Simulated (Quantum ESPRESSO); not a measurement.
Convergence study of the plane-wave cutoff for NaF (I4mm, 2 atoms in the cell)

```yaml
crystal:
  lattice:
    - [0.00000, 2.32194, 2.32194]
    - [2.32194, 0.00000, 2.32194]
    - [2.32194, 2.32194, 0.00000]
  atoms:
    - { symbol: Na, position: [0.01077, 0.01077, 0.98923] }
    - { symbol: F, position: [0.50000, 0.50000, 0.50000] }
```

Method of the run: PBE, SSSP 1.1.2 efficiency (PBE) pseudopotentials (plane waves; Quantum ESPRESSO).

Base settings: ecutwfc = 40 Ry; ecutrho = 320 Ry; occupations = smearing; smearing = fermi-dirac; degauss = 0.000734986 Ry; potentials = {Na: na_pbe_v1.5.uspp.F.UPF, F: f_pbe_v1.4.uspp.F.UPF}; K_POINTS = automatic 3 3 3 0 0 0; conv_thr = 1e-08 Ry; mixing_beta = 0.3.

Moved along: ecutrho.

The second cell is the first with its lattice scaled by 0.98.

The mesh stays at the base's, so the ladder's end is converged at best in this setting alone.

Only quantities that move along the ladder and can be compared are tabulated; the gap is left out on so coarse a mesh.

The count of work is k-points × plane waves × bands × iterations; it is no time. 

The starting cell has typed, rounded lattice constants, without a prior relaxation at this level. Its lattice was rescaled by up to half a per cent. One atom was moved a little off its site on purpose.

| ecutwfc | free energy less the last step's (meV/atom) | energy of the compressed cell less the first (meV/atom) | pressure (GPa) | largest difference of a force vector from the last step's (eV/Å) | count of work / last |
|---|---|---|---|---|---|
| 14 Ry | 29344.69 | -1345.23 | -1042.18 | 0.017 | 0.043 |
| 16 Ry | 15762.66 | 134.03 | -647.74 | 0.152 | 0.052 |
| 18 Ry | 8354.16 | 271.38 | -391.61 | 0.209 | 0.052 |
| 20 Ry | 4855.91 | 133.52 | -252.39 | 0.040 | 0.066 |
| 22 Ry | 2720.07 | -9.46 | -157.25 | 0.030 | 0.077 |
| 24 Ry | 1245.60 | 49.51 | -81.85 | 0.011 | 0.088 |
| 28 Ry | 323.80 | 20.73 | -25.24 | 0.001 | 0.11 |
| 32 Ry | 82.34 | 6.38 | -6.22 | 0.001 | 0.15 |
| 36 Ry | 16.17 | 20.57 | 0.60 | 0.001 | 0.18 |
| 40 Ry | 4.81 | 20.17 | 2.19 | 0.001 | 0.21 |
| 44 Ry | 3.21 | 19.81 | 2.41 | 0.000 | 0.24 |
| 48 Ry | 2.49 | 19.85 | 2.44 | 0.000 | 0.27 |
| 54 Ry | 1.88 | 19.85 | 2.47 | 0.000 | 0.32 |
| 60 Ry | 1.69 | 19.83 | 2.48 | 0.000 | 0.38 |
| 70 Ry | 1.00 | 19.83 | 2.45 | 0.000 | 0.47 |
| 80 Ry | 0.25 | 19.87 | 2.47 | 0.000 | 0.53 |
| 96 Ry | 0.00 | 19.85 | 2.54 | 0.000 | 1.0 |

Coarsest ecutwfc that holds the forces within 0.005 eV/Å of the last step, with all finer ones: 28 Ry, at 0.11 of the last step's count of work; the step before is off by 0.011 eV/Å.

Coarsest ecutwfc that holds the free energy within 0.5 meV/atom of the last step, with all finer ones: 80 Ry; the step before is off by 1.00 meV/atom.

Coarsest ecutwfc that holds the pressure within 1 GPa of the last step, with all finer ones: 40 Ry, at 0.21 of the last step's count of work; the step before is off by 1.9 GPa.

The energy difference between the two cells stays within 1 meV/atom of the last step's from 36 Ry on, the total only from 70 Ry on: much of the error is common to both cells and cancels.

At the lowest cutoff the pressure lies 1040 GPa under the last step's, the usual sign of Pulay stress in an incomplete plane-wave basis.
